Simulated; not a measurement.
# Random alloy of the MnP-type NiSi-NiGe line, x = 0.875 (64 atoms): geometry optimisation, part 2 of 3

Wanted: the relaxed structure of random alloy of the MnP-type NiSi-NiGe line, x = 0.875 (64 atoms) and its electronic structure.

Kohn-Sham DFT, PBE, PAW (set soft_2), plane waves.

The cell: 32 Ni, 28 Ge and 4 Si. The host structure and its lattice constant were typed by rule, without a check against the phase diagram. The main run has no spin polarisation.

So far. Step 3 (Cell and atoms relaxed): The relaxation changed the energy by -16.4 meV/atom, and atoms moved by 0.072 Å r.m.s., 0.14 Å at most.

**5. Single point at the relaxed geometry**

The electronic structure is read at the final geometry, in a run of its own.

File input.yaml:

```yaml
crystal:
  lattice:
    - [10.83595, 0.00075, 0.00017]
    - [0.00048, 6.82459, -0.00021]
    - [0.00018, -0.00036, 11.72144]
  atoms:
    - { symbol: Ni, position: [0.00796, 0.13326, 0.09383] }
    - { symbol: Ni, position: [0.25229, 0.37605, 0.34211] }
    - { symbol: Ni, position: [0.49834, 0.36605, 0.39982] }
    - { symbol: Ni, position: [0.25372, 0.14339, 0.15387] }
    [... 54 atom lines left out ...]
    - { symbol: Ni, position: [0.99804, 0.87454, 0.90662] }
    - { symbol: Ni, position: [0.75177, 0.62492, 0.65447] }
    - { symbol: Ge, position: [0.59553, 0.62542, 0.79392] }
    - { symbol: Ge, position: [0.65533, 0.87583, 0.54182] }
    - { symbol: Ge, position: [0.90384, 0.87579, 0.70873] }
    - { symbol: Ge, position: [0.84359, 0.62569, 0.9567] }
kpoints:
  mp_grid: { grid: [2, 3, 2] }
hamiltonian:
  xc: pbe
scf:
  occupations: { method: fermi_dirac, width: 0.1 }
output:
  forces: true
  stress: true
  populations: true
  dos:
    method: { smearing: { sigma: 0.08 } }
    de: 0.05
    projected: { site_lists: { Ge: [Ge], Ni: [Ni], Si: [Si] } }
  eigenvalues: true
  write_density: true
  write_potential: true
  volumetric_format: npy
```

Launch:

```bash
dft run input.yaml --threads 6 --pin off --max-ram 102400MiB --backend cuda --events-out ev --progress --plain --runs-dir out
```

Numbers of over 12 decimals in the logs are rounded to 6 here.

The log of the run:

```text
[...]
GPU FFT provider: cuFFT
GPU libraries: cuBLAS 13.8.2, cuFFT 12.4.0, cuSOLVER 12.3.4
Crystal: 64 atoms, lattice volume = 866.811 Å³
Basis set: ecut = 420 eV, 16941 PW (Γ), exchange–correlation on 150×96×160 points (8 copies of the dense FFT grid, shifted against one another)
Bands: 591, of which v1, the nominal top of the filled ones, is band 492 counted from 1 (491 counted from 0)
Symmetry: 1 space group operations
[...]
k-points: 8 of 12 (time reversal used)
[...]
GPU buffer pool allocated for 288000 grid points (all kernels)
[...]
SCF iter   1: F=—  HF=-309695.248878 eV  |F-HF|=—  |Δ(HF+E_count)|=         —  Δρ=3.98e-3  dr2=5.21e-2  ethr=1.77e-3  ⟨swp⟩=5.0  Hψ=15605  notcnv=0  defer=233
[...]
SCF iter  10: F=-309695.248839 eV  HF=-309695.248839 eV  |F-HF|=1.23e-8  |Δ(HF+E_count)|=   8.79e-9  Δρ=1.17e-6  dr2=1.42e-8  ethr=1.02e-11  ⟨swp⟩=8.5  Hψ=32043  notcnv=0
SCF 1 converged in 10 iterations: F = -309695.248839 eV  dr2 = 1.42e-8
[...]
SCF converged after 10 iterations
Free energy (F): -309695.248839 eV
[...]
Internal energy: -309694.714144 eV  (E = F + TS)
E sigma→0 (E₀):  -309694.981492 eV
Entropy (-TS):   -0.534695 eV (-8.355 meV/atom)
Fermi energy:    15.002634 eV
[...]
--- Forces (eV/Å), atoms counted from 1 ---
  atom   1  Ni    -0.00006703    -0.00158408     0.00420569
  atom   2  Ni     0.00279036     0.00026520     0.00559360
  atom   3  Ni    -0.00108084    -0.00090006     0.00072374
  atom   4  Ni    -0.00128339    -0.00033790    -0.00003546
  atom   5  Ge    -0.00045080     0.00233560    -0.00086459
  atom   6  Si     0.00275647     0.00087122     0.00251951
  atom   7  Si    -0.00626579     0.00110147    -0.00297416
  atom   8  Ge    -0.00181073    -0.00053283     0.00181162
  atom   9  Ni    -0.00006756     0.00058890     0.00054600
  atom  10  Ni    -0.00013278     0.00025308     0.00063988
  atom  11  Ni     0.00053860    -0.00100185     0.00283017
  atom  12  Ni     0.00125238     0.00168895    -0.00003722
  atom  13  Ge    -0.00130931     0.00025041    -0.00041025
  atom  14  Ge     0.00051755    -0.00138668    -0.00181468
[...]
atom  63  Ge     0.00081352     0.00151157    -0.00207522
  atom  64  Ge    -0.00220614    -0.00097501     0.00026529
  max |Σ_I F_I| component: 5.12e-6 eV/Å
--- Stress (GPa, compression-positive) ---
       -0.015631      -0.005235      -0.000552
       -0.005235      -0.041693      -0.001693
       -0.000552      -0.001693      -0.016766
  P = ⅓ Tr σ = -0.0247 GPa (-0.247 kbar)
--- Band table (eV; the first three rows and the last of 8) ---
[...]
--- Löwdin populations: 64 sites ---
  site symbol       q [e]
     0     Ni     17.4761
     1     Ni     17.4788
     2     Ni     17.4784
[...]
63     Ge     14.3502
  spilling = 0.006042 (of n_electrons = 984.000000)
```

Elapsed: 13 s, on 1 × NVIDIA H100 80GB HBM3 with 6 threads of AMD EPYC 7R13 (Zen 3), shared host; peak memory 2.3 GiB.

That memory is the host's; the program planned up to 20.4 GiB on the GPU.

Numbers from this run:

* free energy: -309695.2488 eV
* free energy per atom: -4838.9883 eV/atom
* SCF cycles: 10
* pressure: -0.0247 GPa
* r.m.s. force component: 0.00176 eV/Å
* longest force: 0.00702 eV/Å
* Fermi energy: 15 eV
* levels partly filled by over 2 per cent: 61
* spilling of the projection: 0.006042

Löwdin charges by element (they lack the spilled electrons, 0.093 e an atom on average):

```tsv
element	coordination	atoms	mean charge (e)	spread	least	most
Ge	all	28	-0.350	0.0056	-0.360	-0.337
Ni	all	32	0.525	0.0024	0.52	0.529
Si	all	4	-0.260	0.0011	-0.261	-0.258
```

Density of states as counts of states in windows of 1 eV (from the Fermi level), total and the larger projections:

```tsv
from (eV)	to (eV)	total	Ni d	Ge p	Ge s	Ni s
-18	-13	0.0	0.0	0.0	0.0	0.0
-13	-12	3.4	0.0	0.3	1.5	1.4
-12	-11	9.3	0.1	1.6	4.6	2.4
-11	-10	9.9	0.3	2.0	5.4	1.4
-10	-9	13.0	0.6	2.5	7.3	1.5
-9	-8	23.5	2.6	2.7	14.4	1.8
-8	-7	4.9	0.8	0.4	2.0	0.2
-7	-6	2.7	0.5	1.4	0.1	0.4
-6	-5	24.1	5.4	12.5	1.3	2.5
-5	-4	29.7	11.5	11.7	1.9	2.2
-4	-3	79.1	55.3	16.8	1.2	1.9
-3	-2	122.5	104.8	12.3	0.7	0.8
-2	-1	100.1	88.4	7.1	1.2	0.9
-1	0	25.6	15.8	6.2	1.4	0.5
0	1	27.4	11.3	9.7	2.9	0.9
1	2	23.3	7.0	10.2	2.3	1.0
2	3	23.8	5.0	11.7	1.9	2.1
3	4	27.7	3.9	14.6	1.5	3.2
4	5	20.7	2.0	11.8	0.7	2.2
```

Between -26 and -18 eV lie 280 more states.

The stored curve holds about 728 of the 984 electrons; the rest, give or take the few that broadening carries across the Fermi level, lie in deeper levels below its range.

The levels nearest the highest filled one (over half full), pooled over k-points and spins:

```tsv
level less the highest filled one (eV)	occupation
-0.0489	1.44
-0.0341	1.38
-0.0257	1.34
-0.0214	1.32
-0.0168	1.3
0	1.22
0.164	0.467
0.170	0.447
0.172	0.438
0.176	0.423
0.186	0.392
0.193	0.37
```

Electrostatic potential energy in the ac plane at fractional y = 0.123, with atoms of Ni and Ge and Si within 0.2 Å of it. With pseudopotentials it is smooth inside the atoms' cores, unlike the true potential.

Ten even steps from '_' (-50 eV) to '@' (18 eV), each cell a mean:
```
@@@@@@@@@@@@@@%%**==::--++%%@@@@@@@@@@@@@@@@%%**==::--++%%@@
@@@@@@@@@@@@@@@@**==--==**%%@@@@@@@@@@@@@@@@@@##==--==**%%@@
@@@@%%%%@@@@@@@@%%##**##%%@@@@@@@@@@@@@@@@@@@@@@######%%@@@@
%%**++++**%%@@@@@@@@@@@@@@@@@@@@##++==**%%@@@@@@@@@@@@@@@@@@
##++----==##@@@@@@@@@@@@@@@@@@##--____--##@@@@@@@@@@@@@@@@@@
%%++==--++##@@@@@@@@@@@@@@@@@@%%==....==##@@@@@@@@@@@@@@@@@@
@@%%######%%##****%%@@@@@@@@@@@@%%****%%%%##++**%%@@@@@@@@@@
%%%%@@@@@@##::____==%%@@@@@@%%%%%%@@@@@@##::____==%%@@@@@@%%
::==##@@@@##::____==%%@@@@##--..--##@@@@##::____==%%@@@@##--
__..**@@@@@@##++++##@@@@@@==____..++@@@@@@##++**%%@@@@%%==__
..==##@@@@@@@@@@@@%%%%%%@@##--::==##@@@@@@@@@@@@%%%%%%%%**--
%%@@@@@@@@@@@@@@##**++++##%%%%%%@@@@@@@@@@@@@@%%++++++##%%%%
@@@@@@@@@@@@@@%%**==::--++%%@@@@@@@@@@@@@@@@%%**==::--++%%@@
@@@@@@@@@@@@@@@@**==--==**%%@@@@@@@@@@@@@@@@@@**==--==**%%@@
@@@@%%%%@@@@@@@@%%##**##%%@@@@@@@@@@@@@@@@@@@@%%##**##%%@@@@
%%##++++**%%@@@@@@@@@@@@@@@@@@@@##++++##%%@@@@@@@@@@@@@@@@@@
##++----==##@@@@@@@@@@@@@@@@@@##--____--##@@@@@@@@@@@@@@@@@@
%%++==--++##@@@@@@@@@@@@@@@@@@%%==....==%%@@@@@@@@@@@@@@@@@@
@@%%##**##%%##****%%@@@@@@@@@@@@%%****##%%##++**%%@@@@@@@@@@
%%%%@@@@@@%%--__..==%%@@@@@@%%##%%@@@@@@##::____==%%@@@@@@%%
::--##@@@@##::____==%%@@@@**::..--##@@@@##::____==%%@@@@##==
____++@@@@@@##++++##@@@@%%==____..**@@@@@@##++**%%@@@@@@++__
..--##@@@@@@@@@@@@%%%%%%%%##--::==%%@@@@@@@@@@@@%%%%%%%%##--
%%%%@@@@@@@@@@@@##**++++##%%%%%%@@@@@@@@@@@@@@%%++++++##%%%%
```
Columns run along a (10.8 Å; values clipped at the 3rd and 97th percentile), rows up along c (11.7 Å). Atoms in or near the plane, at fractional coordinates: Ni at (0.01, 0.09), Ni at (0.25, 0.15), Ge at (0.10, 0.29), Ge at (0.34, 0.46), Ni at (0.00, 0.60), Ni at (0.25, 0.66), Ge at (0.09, 0.79), Ge at (0.34, 0.96), Ni at (0.50, 0.10), Ni at (0.75, 0.16), Si at (0.59, 0.29), Ge at (0.84, 0.46), Ni at (0.50, 0.60), Ni at (0.75, 0.66) and more.

Valence density in the ac plane at fractional y = 0.123, with atoms of Ni and Ge and Si within 0.2 Å of it. It is the smooth field of the valence electrons, not physical close to the nuclei.

Ten steps, logarithmic in the rise over the least value, from '_' (0 e/Å³) to '@' (41 e/Å³), each cell a mean:
```
________________::**@@##::..__________________::**@@##--..__
________________::++##**::..__________________..++##**::..__
________________....::..________________________......______
__::--==::..____________________....________________________
..==%%@@++..____________________..______..__________________
..--####==....__________________..____......________________
__..::::....::----..____________..........::==--..__________
......__..::++%%%%==..______............::**@@%%==..______..
**==..____::**@@%%++..____::**##++::____::**@@%%==..____::++
@@##--..__..::==--::____..==%%@@##--____..::----..____..==%%
##++::________............::++**++::__________..........::++
....____________..--==--..........____________..--==--......
________________::**@@##::..__________________::**@@##--..__
________________::++##**::..__________________..++##**::..__
________________....::..______________________....::..______
__::--==::..____________________....________________________
..==%%@@++..__________________________....__________________
..--**##==....__________________..____......________________
__..::::....::--::..__________............::==--..__________
......__....++%%##==..____....::........::**@@%%==..______..
**++::____..++%%%%++..__..--**##++::____::**@@%%==..____::++
@@%%--..__..::====::..__..==%%@@##::____..::==--..____..--##
##++::________............::++**==..__________..........::++
....____________..::==--........______________..::==--......
```
Columns run along a (10.8 Å), rows up along c (11.7 Å). Atoms in or near the plane, at fractional coordinates: Ni at (0.01, 0.09), Ni at (0.25, 0.15), Ge at (0.10, 0.29), Ge at (0.34, 0.46), Ni at (0.00, 0.60), Ni at (0.25, 0.66), Ge at (0.09, 0.79), Ge at (0.34, 0.96), Ni at (0.50, 0.10), Ni at (0.75, 0.16), Si at (0.59, 0.29), Ge at (0.84, 0.46), Ni at (0.50, 0.60), Ni at (0.75, 0.66) and more.

Mean Löwdin charges: Ge -0.35, Ni +0.52, Si -0.26 e (they miss 0.60 % of the electrons, so they add up to more than the cell's charge). Within 0.4 eV of the Fermi level the largest share is Ni d (54 % of the projected weight).

Local excerpt of 10 atoms (numbers count through the whole input) about Ge5, picked at random; x, y, z are measured from there.

```tsv
atom	x	y	z	distance (Å)	Löwdin charge (e)
Ge5	0.00	0.00	0.00	0.00	-0.35
Ni4	1.71	0.11	-1.62	2.36	0.52
Ni35	-1.07	1.70	1.33	2.41	0.53
Ni51	-1.07	-1.72	1.31	2.41	0.53
Ni18	1.64	-1.72	0.62	2.46	0.53
Ni2	1.69	1.70	0.59	2.47	0.52
Ni1	-0.95	0.04	-2.32	2.51	0.52
Ge39	-2.08	1.69	-0.98	2.85	-0.35
Ge55	-2.05	-1.71	-1.01	2.85	-0.35
Ge8	2.69	-0.02	1.95	3.33	-0.35
```

**6. K-mesh 3×4×3**

Large cells are often run on few k-points; this run checks whether the reference had enough.

Edit input.yaml of step 5 so:

```diff
@@ -8,3 +8,3 @@
 kpoints:
-  mp_grid: { grid: [2, 3, 2] }
+  mp_grid: { grid: [3, 4, 3] }
 hamiltonian:
@@ -22,4 +22 @@
   eigenvalues: true
-  write_density: true
-  write_potential: true
-  volumetric_format: npy
```

The log of the run:

```text
[...]
GPU FFT provider: cuFFT
GPU libraries: cuBLAS 13.8.2, cuFFT 12.4.0, cuSOLVER 12.3.4
Crystal: 64 atoms, lattice volume = 866.811 Å³
Basis set: ecut = 420 eV, 16941 PW (Γ), exchange–correlation on 150×96×160 points (8 copies of the dense FFT grid, shifted against one another)
Bands: 591, of which v1, the nominal top of the filled ones, is band 492 counted from 1 (491 counted from 0)
Symmetry: 1 space group operations
[...]
k-points: 19 of 36 (time reversal used)
[...]
GPU buffer pool allocated for 288000 grid points (all kernels)
[...]
SCF iter   1: F=—  HF=-309694.960271 eV  |F-HF|=—  |Δ(HF+E_count)|=         —  Δρ=3.00e-3  dr2=3.55e-2  ethr=1.77e-3  ⟨swp⟩=5.0  Hψ=36951  notcnv=0  defer=591
[...]
SCF iter   9: F=—  HF=-309694.968541 eV  |F-HF|=—  |Δ(HF+E_count)|=   1.52e-8  Δρ=2.35e-6  dr2=1.11e-7  ethr=1.02e-11  ⟨swp⟩=9.0  Hψ=45453  notcnv=0
SCF iter  10: F=-309694.968541 eV  HF=-309694.968541 eV  |F-HF|=1.22e-8  |Δ(HF+E_count)|=   2.32e-8  Δρ=1.17e-6  dr2=1.09e-8  ethr=1.02e-11  ⟨swp⟩=3.0  Hψ=30062  notcnv=0
SCF 1 converged in 10 iterations: F = -309694.968541 eV  dr2 = 1.09e-8
[...]
SCF converged after 10 iterations
Free energy (F): -309694.968541 eV
[...]
Internal energy: -309694.283869 eV  (E = F + TS)
E sigma→0 (E₀):  -309694.626205 eV
Entropy (-TS):   -0.684672 eV (-10.698 meV/atom)
Fermi energy:    14.984931 eV
[...]
Σ components = -309694.968541   (vs F -309694.968541, Δ=0.00e0)
--- Forces (eV/Å), atoms counted from 1 ---
  atom   1  Ni     0.01067095    -0.00790335    -0.00258214
  atom   2  Ni     0.00138914    -0.00334327     0.00142127
  atom   3  Ni    -0.00393200     0.00363364     0.00120665
  atom   4  Ni     0.00062029    -0.00557418     0.00201389
[...]
atom  64  Ge     0.02179592     0.00194091    -0.00303712
  max |Σ_I F_I| component: 6.75e-6 eV/Å
--- Stress (GPa, compression-positive) ---
       -0.093374      -0.001569       0.004783
       -0.001569       0.528491      -0.002335
        0.004783      -0.002335      -0.285453
  P = ⅓ Tr σ = 0.0499 GPa (0.499 kbar)
--- Band table (eV; the first three rows and the last of 19) ---
[...]
--- Löwdin populations: 64 sites ---
  site symbol       q [e]
     0     Ni     17.4743
     1     Ni     17.4772
     2     Ni     17.4767
[...]
63     Ge     14.3519
  spilling = 0.006034 (of n_electrons = 984.000000)
```

Wall time 20 s (1 × NVIDIA H100 80GB HBM3 with 6 threads); peak memory 2.4 GiB; 57 s of CPU time.

That memory is the host's; the program planned up to 27.4 GiB on the GPU.

Geometry and reference: those of the single point at the relaxed geometry.

Forces differ from those of the single point at the relaxed geometry by 9.2 meV/Å r.m.s.; the energy by +4.4 meV/atom and the pressure by +0.075 GPa. It took 20 s and 10 cycles; the reference's time can't be set against it, since the two runs asked for unlike analyses.

(Continued in part 3 of 3.)

[Logs are printed without paths, hosts, clocks, repeated set-up lines and the standing remarks that a program may print on its own settings, such as how far it seeks lower states.]

[Hosts, paths, dates, database ids (printed as entryN), source tags and the programs' standing remarks are cut or masked in the printed files.]
